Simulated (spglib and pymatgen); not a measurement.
Space group P4/mmm (No. 123); a = b = 4.7332 Å, c = 12.1976 Å, α = β = γ = 90.00°

```
atom  site  symmetry       x       y       z
----  ----  --------  ------  ------  ------
Ce      2g       4mm  0.0000  0.0000  0.3090
In      4i      2mm.  0.0000  0.5000  0.1226
In      2h       4mm  0.5000  0.5000  0.3054
In      2e      mmm.  0.0000  0.5000  0.5000
Pd      1a     4/mmm  0.0000  0.0000  0.0000
```

Question: Describe the stacking of atomic layers parallel to (100) and the surface mesh of an ideal cut.

Answer: Surface mesh 4.733 Å × 12.198 Å, angle 90.0°, area 57.73 Å². The stacking repeats (up to a lateral shift) every 4.733 Å. Layers (atoms within 0.1 Å grouped), per mesh:

```tsv
layer	height (Å)	atoms	gap to next (Å)
1	0.00	In5	2.37
2	2.37	Ce2 In3 Pd	2.37
```

Coordinates from mp-1102172 of the Materials Project (computed, not measured). (spglib and pymatgen; tolerance 0.01 Å.)
